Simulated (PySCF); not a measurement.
Gas-phase reaction: 3 GaH2Cl + HCl + 2 N = 2 GaCl2NH2 + GaH3

Energies from PySCF (xtb for GFN2), thermal terms from the rigid-rotor harmonic-oscillator model, ideal gas at 1 bar. † marks an energy on the PBE0/def2-TZVP geometry and frequencies; other levels use their own. CCSD(T) freezes the core. 6-31G* has spherical d functions here. Open shells (unrestricted): N (multiplicity 4); the rest are closed-shell singlets. GFN2 has no spin-polarisation term. B3LYP is the form with VWN-RPA correlation. Ga: all electrons, no relativistic terms. GaH2Cl, GaCl2NH2, GaH3: computed as isolated molecules; such fragments, hydroxides, amides, oligomers or adducts are transient or little studied in the gas. CCSD(T) isn't extrapolated to the basis-set limit; its ΔH°(298 K) is -1064.3 kJ in def2-SVP and -1132.1 kJ in def2-TZVPP. The harmonic model lacks anharmonicity and excited electronic states, which grow with temperature; levels with a mode under 35 cm⁻¹ are left out. Soft modes under 120 cm⁻¹ make the harmonic entropy rough for GaCl2NH2. Warning, point group unlike the PBE0 one: GaCl2NH2 (B3LYP/6-31G*, GFN2-xTB, PBE/def2-SVP).

| level | ΔE electronic, kJ | ΔH°(298 K), kJ | ΔS°(298 K), J/K | ΔG°(2500 K), kJ |
|---|---|---|---|---|
| B3LYP/6-31G* | -1180 | -1122 | -384 | -165 |
| CCSD(T)/def2-SVP† | -1121 | -1064 | -372 | -142 |
| GFN2-xTB | -1912 | -1854 | -372 | -928 |
| HF/6-31G* | -655 | -593 | -397 | 395 |
| PBE/def2-SVP | -1308 | -1253 | -377 | -319 |
| PBE/def2-TZVP† | -1300 | -1243 | -372 | -322 |
| PBE0/def2-QZVP† | -1255 | -1197 | -372 | -276 |
| PBE0/def2-SVP† | -1249 | -1192 | -372 | -270 |
| PBE0/def2-TZVP | -1248 | -1190 | -372 | -269 |
| r2SCAN/def2-TZVP† | -1230 | -1173 | -372 | -251 |
| ωB97X-V/def2-TZVP† | -1257 | -1200 | -372 | -278 |
ΔH° is lowest at GFN2-xTB and highest at HF/6-31G*. No reference value is set beside these.
